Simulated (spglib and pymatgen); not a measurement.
Simulated powder pattern, Co Kα, λ = 1.79026 Å (kinematic, ideal powder, no thermal factors, no anomalous dispersion; the 14 strongest lines at most, above 1 %, up to 2θ = 90°):

```tsv
2θ (°)	I/Imax (%)
36.39	100
38.78	36
39.68	28
40.55	16
41.22	48
46.59	23
47.00	36
55.92	14
63.15	15
68.33	15
75.97	11
76.20	12
80.27	11
84.68	9.7
```

Problem. Which structure gives this pattern?
(A) YbZnIn, P6₃/mmc (No. 194), a = b = 4.7547 Å, c = 7.1880 Å, α = β = 90.00°, γ = 120.00°
(B) YbBPd3, Pm-3m (No. 221), a = b = c = 4.2819 Å, α = β = γ = 90.00°
(C) YbAl2Pd, Cmcm (No. 63), a = 4.2855 Å, b = 9.9631 Å, c = 7.2700 Å, α = β = γ = 90.00°
(D) YbIn4Pd, Cmcm (No. 63), a = 4.4899 Å, b = 16.8623 Å, c = 7.6368 Å, α = β = γ = 90.00°

Solution. D, YbIn4Pd, Cmcm (No. 63), a = 4.4899 Å, b = 16.8623 Å, c = 7.6368 Å, α = β = γ = 90.00°

Other candidates: YbBPd3, DFT-relaxed, Materials Project mp-10135; YbAl2Pd, DFT-relaxed, Materials Project mp-1080600; YbZnIn, DFT-relaxed, Materials Project mp-1077753.

The structure is the DFT-relaxed one (GGA, GGA+U or r2SCAN) of Materials Project entry mp-567404. Worked out with spglib and pymatgen to 0.01 Å.
